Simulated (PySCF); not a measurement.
Gas-phase reaction: 2 NH₃ + 2 HCl + 2 SiH ⇌ 2 SiH₂ClNH₂ + H₂

Method: PySCF energies plus ideal-gas RRHO corrections (1 bar). † marks an energy on the PBE0/def2-TZVP geometry and frequencies. Open shells (unrestricted): SiH (multiplicity 2, electronic degeneracy 4); the rest are closed-shell singlets. Spin-orbit splitting is ignored; it lowers the true energy and changes the entropy of SiH. B3LYP is the form with VWN-RPA correlation. SiH₂ClNH₂: computed as isolated molecules; such fragments, hydroxides, amides, oligomers or adducts are transient or little studied in the gas. The harmonic model lacks anharmonicity and excited electronic states, which grow with temperature; levels with a mode under 35 cm⁻¹ are left out. Internal rotation in SiH₂ClNH₂ is treated as a harmonic vibration of one conformer, which makes the entropy rough.

```tsv
level	ΔE electronic, kJ	ΔH°(298 K), kJ	ΔS°(298 K), J/K	ΔG°(2500 K), kJ
B3LYP/def2-TZVP†	-915	-909	-437	93
HF/def2-TZVP†	-849	-843	-437	160
PBE/def2-TZVP†	-931	-925	-437	77
PBE0/def2-SVP†	-941	-935	-437	68
ωB97X-V/def2-TZVP†	-990	-984	-437	19
```
ΔH° is lowest at ωB97X-V/def2-TZVP† and highest at HF/def2-TZVP†. No reference value is set beside these.
